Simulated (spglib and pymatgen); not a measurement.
Film: DyCuSi, P6₃/mmc (No. 194), a = b = 4.1068 Å, c = 7.5438 Å, α = β = 90.00°, γ = 120.00°.

Substrate: ZnO, P6₃mc (No. 186), a = b = 3.2373 Å, c = 5.2221 Å, α = β = 90.00°, γ = 120.00°; face (001).

Task: How well do low-index faces of DyCuSi match ZnO (001)? Give a small common cell within about 3 % in length and 1 % in angle.

Result: This is not unique; one that fits is lattice matching after Zur and McGill, cells up to 250 Å², about 3 % in length and 1 % in angle, strain as put on the film; geometry alone, chemistry at the interface ignored.

```
film face  film meshes  substrate meshes  area (Å²)  side 1 (Å)  side 2 (Å)  angle (°)  strain 1 (%)  strain 2 (%)
---------  -----------  ----------------  ---------  ----------  ----------  ---------  ------------  ------------
(001)               12                19      172.5       14.11       14.11       60.0          -0.8          -0.8
(100)                7                24      217.8        8.57       25.70       81.8          -0.3          +0.8
(110)             none                 –          –           –           –          –             –             –
(101)                7                25      226.9       16.19       16.19       60.0          -2.6          -2.6
```

ZnO: Structure: Materials Project mp-2133, relaxed with DFT.

The structure is the DFT-relaxed one (GGA, GGA+U or r2SCAN) of Materials Project entry mp-5365. By spglib and pymatgen, symprec 0.01 Å.
